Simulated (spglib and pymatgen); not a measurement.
Yb4Ge6Os7: one structure

```
CELL_PARAMETERS angstrom
     -4.15306     4.15306     4.15306
      4.15306    -4.15306     4.15306
      4.15306     4.15306    -4.15306
ATOMIC_POSITIONS crystal
  Yb 0.00000 0.00000 0.50000
  Yb 0.00000 0.50000 0.00000
  Yb 0.50000 0.50000 0.50000
  Yb 0.50000 0.00000 0.00000
  Ge 0.69134 0.69134 0.00000
  Ge 0.30866 0.30866 0.00000
  Ge 0.00000 0.69134 0.69134
  Ge 0.00000 0.30866 0.30866
  Ge 0.69134 0.00000 0.69134
  Ge 0.30866 0.00000 0.30866
  Os 0.75000 0.25000 0.50000
  Os 0.25000 0.75000 0.50000
  Os 0.50000 0.75000 0.25000
  Os 0.50000 0.25000 0.75000
  Os 0.25000 0.50000 0.75000
  Os 0.75000 0.50000 0.25000
  Os 0.00000 0.00000 0.00000
```

Q: Compute the reciprocal basis b1, b2, b3 (a_i·b_j = 2π δ_ij).

A: rows in 1/Å:
```
0.0000  0.7565  0.7565
0.7565  0.0000  0.7565
0.7565  0.7565  0.0000
```

Zone volume 0.8657 Å⁻³.

Q: How many irreducible k-points remain of a Γ-centred 8×8×8 mesh, with time reversal?

A: 29 of 512.

Coordinates from mp-1190084 of the Materials Project (computed, not measured). By spglib and pymatgen, symprec 0.01 Å.
